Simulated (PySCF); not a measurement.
Gas-phase reaction: SiHCl2 + H → SiH2Cl + Cl

Energies from PySCF (xtb for GFN2), thermal terms from the rigid-rotor harmonic-oscillator model, ideal gas at 1 bar. † marks an energy on the PBE0/def2-TZVP geometry and frequencies; other levels use their own. MP2 and CCSD(T) freeze the core. 6-31G* has spherical d functions here. Open shells (unrestricted): SiHCl2 (multiplicity 2), H (multiplicity 2), SiH2Cl (multiplicity 2), Cl (multiplicity 2). GFN2 has no spin-polarisation term. Spin-orbit splitting is ignored; it lowers the true energy and changes the entropy of Cl. B3LYP is the form with VWN-RPA correlation. SiHCl2, SiH2Cl: computed as isolated molecules; such fragments, hydroxides, amides, oligomers or adducts are transient or little studied in the gas. MP2 isn't extrapolated to the basis-set limit. CCSD(T) isn't extrapolated to the basis-set limit.

```json
[
 {"level": "B3LYP/def2-TZVP†", "ΔH°(298 K), kJ": "(withheld)"},
 {"level": "CCSD(T)/def2-SVP†", "ΔH°(298 K), kJ": "(withheld)"},
 {"level": "CCSD(T)/def2-TZVPP†", "ΔH°(298 K), kJ": "(withheld)"},
 {"level": "GFN2-xTB", "ΔH°(298 K), kJ": "6"},
 {"level": "HF/6-31G*", "ΔH°(298 K), kJ": "32"},
 {"level": "MP2/def2-SVP†", "ΔH°(298 K), kJ": "77"},
 {"level": "PBE0/def2-SVP†", "ΔH°(298 K), kJ": "82"}
]
```

Task: Fill in the missing entries.

Result: 
- B3LYP/def2-TZVP†, ΔH°(298 K), kJ: 64
- CCSD(T)/def2-SVP†, ΔH°(298 K), kJ: 51
- CCSD(T)/def2-TZVPP†, ΔH°(298 K), kJ: 68
